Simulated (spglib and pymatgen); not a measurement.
## LiMgAsO4 in Pnma

Space group Pnma (No. 62); a = 10.5793 Å, b = 6.0508 Å, c = 4.9466 Å, α = β = γ = 90.00°

| atom | site | symmetry | x | y | z |
|---|---|---|---|---|---|
| Li | 4a | -1 | 0.0000 | 0.0000 | 0.0000 |
| Mg | 4c | .m. | 0.2252 | 0.7500 | 0.4939 |
| As | 4c | .m. | 0.0943 | 0.2500 | 0.4349 |
| O | 8d | 1 | 0.1711 | 0.0310 | 0.2783 |
| O | 4c | .m. | 0.0981 | 0.2500 | 0.7801 |
| O | 4c | .m. | 0.4450 | 0.2500 | 0.2035 |

The cell is strained by +3 % along [110]; perpendicular directions and fractional coordinates are kept.

Question: Give the symmetry of the changed crystal and its independent sites.

Answer: Monoclinic, point group 2/m (order 4, from 8), Pearson symbol mP28. (No energy is implied.) Sites in one of the equivalent settings:

Space group P2₁/c (No. 14); a = 6.0960 Å, b = 4.9466 Å, c = 10.8193 Å, α = γ = 90.00°, β = 91.46°

| atom | site | symmetry | x | y | z |
|---|---|---|---|---|---|
| Li | 2a | -1 | 0.0000 | 0.0000 | 0.0000 |
| Li | 2b | -1 | 0.5000 | 0.5000 | 0.5000 |
| Mg | 4e | 1 | 0.2500 | 0.4939 | 0.2252 |
| As | 4e | 1 | 0.7500 | 0.4349 | 0.0943 |
| O | 4e | 1 | 0.5310 | 0.2783 | 0.1711 |
| O | 4e | 1 | 0.0310 | 0.7783 | 0.3289 |
| O | 4e | 1 | 0.2500 | 0.2801 | 0.4019 |
| O | 4e | 1 | 0.2500 | 0.7035 | 0.0550 |

Structure: Materials Project mp-8870, relaxed with DFT. (spglib and pymatgen; tolerance 0.01 Å.)
